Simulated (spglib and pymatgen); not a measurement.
Simulated powder pattern, Cu Kα1, λ = 1.54056 Å (kinematic, ideal powder, no thermal factors, no anomalous dispersion; the 14 strongest lines at most, above 1 %, up to 2θ = 90°):

```tsv
2θ (°)	I/Imax (%)
23.01	23
25.06	42
28.26	100
29.22	42
30.77	26
31.61	48
32.60	40
33.55	16
44.34	24
45.44	16
49.05	18
50.45	12
54.96	13
55.55	14
```

Q: Pick the candidate that matches the pattern.
(A) Tl2CuAsO4, P2₁/c (No. 14), a = 8.8276 Å, b = 5.4889 Å, c = 12.3815 Å, α = γ = 90.00°, β = 99.40°
(B) CaCuAsO5, P2₁2₁2₁ (No. 19), a = 5.6934 Å, b = 7.5488 Å, c = 9.6865 Å, α = β = γ = 90.00°
(C) Cu4As3PbO12, P-1 (No. 2), a = 5.3028 Å, b = 8.5633 Å, c = 11.5200 Å, α = 90.47°, β = 90.10°, γ = 93.75°
(D) CuAs4H10O16, P-1 (No. 2), a = 5.4720 Å, b = 7.7151 Å, c = 8.6247 Å, α = 107.78°, β = 98.55°, γ = 92.94°

A: A, Tl2CuAsO4, P2₁/c (No. 14), a = 8.8276 Å, b = 5.4889 Å, c = 12.3815 Å, α = γ = 90.00°, β = 99.40°

Other candidates: CaCuAsO5, DFT-relaxed, Materials Project mp-1197546; CuAs4H10O16, DFT-relaxed, Materials Project mp-541087; Cu4As3PbO12, DFT-relaxed, Materials Project mp-1202558.

Coordinates from mp-558338 of the Materials Project (computed, not measured). Analysis: spglib and pymatgen, 0.01 Å.
